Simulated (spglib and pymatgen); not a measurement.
Space group P4₂/nmc, origin choice 1 (No. 137); a = 5.002 Å, b = 5.002 Å, c = 6.980 Å, α = 90.00°, β = 90.00°, γ = 90.00°

```json
[
 {"atom": "Dy", "site": "2a", "symmetry": "-4m2", "x": "0.0000", "y": "0.0000", "z": "0.0000"},
 {"atom": "Co", "site": "8g", "symmetry": ".m.", "x": "0.0000", "y": "0.2459", "z": "0.3623"},
 {"atom": "B", "site": "8g", "symmetry": ".m.", "x": "0.3254", "y": "0.0000", "z": "0.3427"}
]
```

In the conventional cell, repeated periodically, the Dy atom at (0.0000, 0.0000, 0.0000) of the first cell is removed; no atom relaxes.

Q: Give the symmetry of the changed crystal and its independent sites.

A: Tetragonal, point group -42m (order 8, from 16), Pearson symbol tP17. Geometry alone; nothing is said of energy. Sites in one of the equivalent settings:

Space group P-4m2 (No. 115); a = 5.0019 Å, b = 5.0019 Å, c = 6.9804 Å, α = 90.00°, β = 90.00°, γ = 90.00°

```
atom  site  symmetry       x       y       z
----  ----  --------  ------  ------  ------
Dy      1c      -4m2  0.5000  0.5000  0.5000
Co      4k       .m.  0.5000  0.2541  0.1377
Co      4j       .m.  0.0000  0.2459  0.3623
B       4k       .m.  0.1746  0.5000  0.1573
B       4j       .m.  0.3254  0.0000  0.3427
```

The structure is the DFT-relaxed one (GGA, GGA+U or r2SCAN) of Materials Project entry mp-1189595. Worked out with spglib and pymatgen to 0.01 Å.
